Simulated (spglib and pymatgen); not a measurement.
# Fe$_{2}$SbTe$_{3}$ structure problem

An unreduced description of a crystal follows.

```
CELL_PARAMETERS angstrom
     -4.29780     3.65928    -3.31865
      2.87876    -7.04772    -3.06452
     -5.64387     0.22621     3.31216
ATOMIC_POSITIONS crystal
  Fe 0.63883 0.59268 0.09422
  Fe 0.88624 0.09046 0.84163
  Fe 0.38624 0.09046 0.34163
  Fe 0.13883 0.59268 0.59422
  Sb 0.67195 0.44438 0.62734
  Sb 0.17195 0.44438 0.12734
  Te 0.10335 0.73003 0.05874
  Te 0.06832 0.22988 0.52371
  Te 0.70771 0.95414 0.16310
  Te 0.20771 0.95414 0.66310
  Te 0.56832 0.22988 0.02371
  Te 0.60335 0.73003 0.55874
```

Question: Find the space group, the conventional cell and the occupied Wyckoff positions.

Answer: Monoclinic, point group m, Pearson symbol mP6; the primitive cell holds 6 atoms. Sites, in one of the equivalent choices of origin:

Space group Pm (No. 6); a = 5.337 Å, b = 3.794 Å, c = 6.313 Å, α = γ = 90.00°, β = 90.84°

```csv
atom,site,symmetry,x,y,z
Fe,1b,m,0.5032,0.5000,0.5002
Fe,1a,m,0.0002,0.0000,0.0024
Sb,1b,m,0.2857,0.5000,0.8541
Te,1b,m,0.7085,0.5000,0.1398
Te,1a,m,0.7784,0.0000,0.6396
Te,1a,m,0.2239,0.0000,0.3639
```

The structure is the DFT-relaxed one (GGA, GGA+U or r2SCAN) of Materials Project entry mp-1224691. By spglib and pymatgen, symprec 0.01 Å.
